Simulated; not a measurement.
A run for the program: R-CCSD(T)/cc-pVTZ on C6H4F2 (SMILES Fc1cccc(F)c1).

Input for the program:
```yaml
crystal:
  periodic: [false, false, false]
  atoms:
    - {symbol: F, position_ang: [-0.61723504, 2.62695993, -0.04780196]}
    - {symbol: C, position_ang: [-0.29669199, 1.31844738, -0.02382728]}
    - {symbol: C, position_ang: [1.03836681, 0.95494708, -0.00153240]}
    - {symbol: C, position_ang: [1.35096332, -0.39929177, 0.02304043]}
    - {symbol: C, position_ang: [0.35196850, -1.36587364, 0.02524415]}
    - {symbol: C, position_ang: [-0.96618170, -0.94519389, 0.00228955]}
    - {symbol: F, position_ang: [-1.94696843, -1.86908798, 0.00407111]}
    - {symbol: C, position_ang: [-1.32438486, 0.39143382, -0.02258659]}
    - {symbol: H, position_ang: [1.80323552, 1.71802776, -0.00357123]}
    - {symbol: H, position_ang: [2.38808978, -0.70582463, 0.04072717]}
    - {symbol: H, position_ang: [0.57877369, -2.42205593, 0.04419436]}
    - {symbol: H, position_ang: [-2.35993557, 0.69751187, -0.04024731]}
basis:
  gaussian:
    orbitals: cc-pVTZ
magnetization: {spin_polarized: false}
correlation: {method: ccsd_t, electrons: outside_noble_gas}
scf: {lower_state_search: off}
```

The log:

```
WARN dft: RAYON_NUM_THREADS=6 ignored (pool sized by the plan → 6); use --threads N
Functional definition: HF
these checks for a lower state are left out or cut short: stability, starts, cluster_reference, orbital_swaps, neighbouring_geometries, increment
integrals: 2.58 GiB planned
1754 factors; integrals over basis functions are off by at most 1.0e-3 eV
mean field: 1.29 GiB planned
mean field evaluation 1: about -11657.1882 eV, gradient 4.0e1 eV
mean field evaluation 2: about -11657.6528 eV, gradient 4.0e1 eV
mean field evaluation 4: about -11661.5966 eV, gradient 5.0e0 eV
mean field evaluation 8: about -11661.6716 eV, gradient 2.8e-1 eV
mean field evaluation 16: about -11661.6724 eV, gradient 7.3e-6 eV
mean field -11661.67237589 eV, -428.5585552484 hartree, gradient 7.3e-6 eV, S^2 0.000000; 0 other end points of the search recorded, 0 dependent functions left out
8 core orbitals not correlated
reference -11661.67237589 eV, -428.5585552484 hartree; 21, 21 occupied and 267, 267 virtual orbitals, 1754 factors
second order -38.88715284 eV of doubles, -0.00000000 eV of singles
coupled cluster: 6.28 GiB planned
cycle   1  -38.17449506 eV  change    7.1e-1 eV  update   1.4e-1
cycle   2  -39.09961679 eV  change   -9.3e-1 eV  update   4.4e-2
cycle   3  -39.30840530 eV  change   -2.1e-1 eV  update   2.0e-2
cycle   4  -39.29498202 eV  change    1.3e-2 eV  update   5.7e-3
cycle   5  -39.29025621 eV  change    4.7e-3 eV  update   2.5e-3
cycle   6  -39.29275310 eV  change   -2.5e-3 eV  update   8.0e-4
cycle   7  -39.29279125 eV  change   -3.8e-5 eV  update   2.4e-4
cycle   8  -39.29254399 eV  change    2.5e-4 eV  update   1.1e-4
cycle   9  -39.29256500 eV  change   -2.1e-5 eV  update   4.3e-5
perturbative correction -1.83094796 eV, -0.0672860964 hartree
Total energy: -11702.79588884 eV, -430.0698164750 hartree
Checks for a lower state left out: stability, starts, cluster_reference, orbital_swaps, neighbouring_geometries, increment
```

The calculation finished and met its thresholds.

Cost: about 10 core-minutes (a rough figure).
